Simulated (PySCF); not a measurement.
Gas-phase reaction: CdF₂ + 2 Cl ⇌ CdCl₂ + F₂

Computed with PySCF and rigid-rotor harmonic-oscillator thermochemistry at 1 bar. † marks an energy on the PBE0/def2-TZVP geometry and frequencies; other levels use their own. MP2 freezes the core. Open shells (unrestricted): Cl (multiplicity 2, electronic degeneracy 6); the rest are closed-shell singlets. Spin-orbit splitting is ignored; it lowers the true energy and changes the entropy of Cl. B3LYP is the form with VWN-RPA correlation. Cd: scalar-relativistic def2 core potential, no spin-orbit coupling. MP2 isn't extrapolated to the basis-set limit; its ΔH°(298 K) is -23.5 kJ in def2-SVP and -45.8 kJ in def2-TZVPP. The harmonic model lacks anharmonicity and excited electronic states, which grow with temperature; levels with a mode under 35 cm⁻¹ are left out. Soft modes under 120 cm⁻¹ make the harmonic entropy rough for CdCl₂.

```
level               ΔE electronic, kJ  ΔH°(298 K), kJ  ΔS°(298 K), J/K  ΔG°(1200 K), kJ
------------------  -----------------  --------------  ---------------  ---------------
B3LYP/def2-TZVP†                  -39             -38             -111              101
BLYP/def2-TZVP†                   -45             -44             -111               95
MP2/def2-SVP†                     -25             -24             -111              115
PBE/def2-SVP                     -103            -103             -110               33
PBE0/def2-TZVP                    -70             -69             -111               70
ωB97X-V/def2-TZVP†                -63             -61             -111               77
```
ΔH° is lowest at PBE/def2-SVP and highest at MP2/def2-SVP†. No reference value is set beside these.
